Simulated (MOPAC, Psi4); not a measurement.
Approach curve of the dimer F2 ··· Br- (SMILES FF and [Br-]) (charge -1). Monomers: optimised at B3LYP-D3(BJ) (def2-TZVP), held rigid. Orientation: lowest of the rigid-body minima from ten starts at GFN2-xTB. Only R, the distance of the centres of mass, is varied, so the lowest point isn't the relaxed dimer.

PM3, restricted, heats of formation (MOPAC); wB97M-V/def2-TZVPD, counterpoise-corrected (Psi4).

Interaction energies in kJ/mol:

| R / Å | PM3 |
|---|---|
| 5.01 | -0.31 |
| 5.23 | -0.26 |
| 5.39 | -0.23 |
| 5.59 | -0.20 |
| 5.76 | -0.17 |
| 6.00 | -0.14 |
| 6.26 | -0.11 |
| 6.60 | -0.08 |
| 7.07 | -0.05 |
| 7.76 | -0.03 |
| 8.76 | -0.01 |
| 10.08 | 0.00 |

Q: Predict the corresponding wB97M-V/def2-TZVPD column.

A: 5.01: -1.37; 5.23: -1.11; 5.39: -0.96; 5.59: -0.79; 5.76: -0.68; 6.00: -0.54; 6.26: -0.43; 6.60: -0.32; 7.07: -0.21; 7.76: -0.12; 8.76: -0.06; 10.08: -0.02 (kJ/mol).
